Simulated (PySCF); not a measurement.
Gas-phase reaction: TiCl₄.H₂O + 2 O ⇌ TiCl₃OH + HO₂ + Cl

Computed with PySCF and rigid-rotor harmonic-oscillator thermochemistry at 1 bar. † marks an energy on the PBE0/def2-TZVP geometry and frequencies. Open shells (unrestricted): O (multiplicity 3), HO₂ (multiplicity 2), Cl (multiplicity 2); the rest are closed-shell singlets. Spin-orbit splitting is ignored; it lowers the true energy and changes the entropy of O, Cl. B3LYP is the form with VWN-RPA correlation. Adducts (TiCl₄.H₂O) have no counterpoise correction, and HF, PBE, BLYP, B3LYP and PBE0 lack dispersion. TiCl₄.H₂O, TiCl₃OH: computed as isolated molecules; such fragments, hydroxides, amides, oligomers or adducts are transient or little studied in the gas.

PBE/def2-TZVP† gives ΔH°(298 K) = -322 kJ.

Problem. What do B3LYP/def2-TZVP†, r2SCAN/def2-TZVP†, HF/def2-TZVP† give?

Solution. B3LYP/def2-TZVP†: -268 kJ; r2SCAN/def2-TZVP†: -252 kJ; HF/def2-TZVP†: 44 kJ. For scale, ΔH°(298 K) is -322 kJ at this level, -241 kJ at ωB97M-V/def2-TZVP†, and runs from -816 to 56 kJ over the 19 levels computed.
